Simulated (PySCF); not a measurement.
Gas-phase reaction: i-Si4H10 + 3 C2H2 (acetylene) = 3 H3SiCCH + SiH4

Energies from PySCF, thermal terms from the rigid-rotor harmonic-oscillator model, ideal gas at 1 bar. † marks an energy on the PBE0/def2-TZVP geometry and frequencies. MP2 and CCSD(T) freeze the core. All species are closed-shell singlets. MP2 isn't extrapolated to the basis-set limit. CCSD(T) isn't extrapolated to the basis-set limit.

LDA/def2-TZVP† gives ΔH°(298 K) = -68 kJ.

Task: What do MP2/def2-SVP†, CCSD(T)/def2-SVP†, r2SCAN/def2-TZVP† give?

Result: MP2/def2-SVP†: -111 kJ; CCSD(T)/def2-SVP†: -97 kJ; r2SCAN/def2-TZVP†: -95 kJ. For scale, ΔH°(298 K) is -68 kJ at this level, -107 kJ at ωB97M-V/def2-TZVP†, and runs from -146 to -68 kJ over the 17 levels computed.
